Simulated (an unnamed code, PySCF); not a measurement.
Gas-phase reaction in SMILES: OB(O)c1ccccc1 [phenylboronic acid] + 2 B (BH3) + 7 C (CH4) -> BC (CH5B) [methylborane] + 2 BO (H3BO) [borinic acid] + 3 C=C (C2H4) [ethene] + 3 CC (C2H6)
Each molecule is optimised on its own at B3LYP-D3(BJ)/def2-TZVP (unnamed code), one conformer each, not searched for the lowest. Frequencies are from the unnamed code or PySCF. Unstable Hartree-Fock reference: OB(O)c1ccccc1.

Property: bond separation energy (enthalpy at 298 K, with B3LYP-D3(BJ) rigid-rotor harmonic-oscillator terms), in kJ/mol. Valence correlation only, unless marked. Spin-orbit coupling is left out. Non-relativistic. CBS(X,Y): correlation extrapolated as X^-3; Hartree-Fock from the larger set. [CCSD(T)-MP2]/basis is that difference in the basis named.

```csv
level,program,bond separation energy (kJ/mol)
SVWN5/def2-TZVPD,unnamed code,290.7
BLYP-D3(BJ)/def2-TZVPD,unnamed code + dftd3,279.1
PBE0-D3(BJ)/def2-TZVP,unnamed code + dftd3,287.3
PBE0-D4/def2-TZVP,unnamed code + dftd4,290.5
r2SCAN0-D4/def2-TZVPD,unnamed code + dftd4,301.9
r2SCAN0/def2-TZVPD,unnamed code,297.0
HSE06-D4/def2-TZVPD,unnamed code + dftd4,290.0
CAM-B3LYP-D3(BJ)/def2-TZVPD,unnamed code + dftd3,___
wB97M-V/def2-TZVPD,unnamed code,271.8
SCS-MP2/cc-pVTZ,unnamed code,286.5
CCSD/cc-pwCVTZ,unnamed code,___
"RI-MP2/CBS(cc-pVTZ,cc-pVQZ)+[CCSD(T)-MP2]/cc-pVTZ",unnamed code,___
```

### Question
Some entries are withheld; supply them.

### Answer

- CAM-B3LYP-D3(BJ)/def2-TZVPD, bond separation energy (kJ/mol): 275.8
- CCSD/cc-pwCVTZ, bond separation energy (kJ/mol): 261.2
- RI-MP2/CBS(cc-pVTZ,cc-pVQZ)+[CCSD(T)-MP2]/cc-pVTZ, bond separation energy (kJ/mol): 274.2
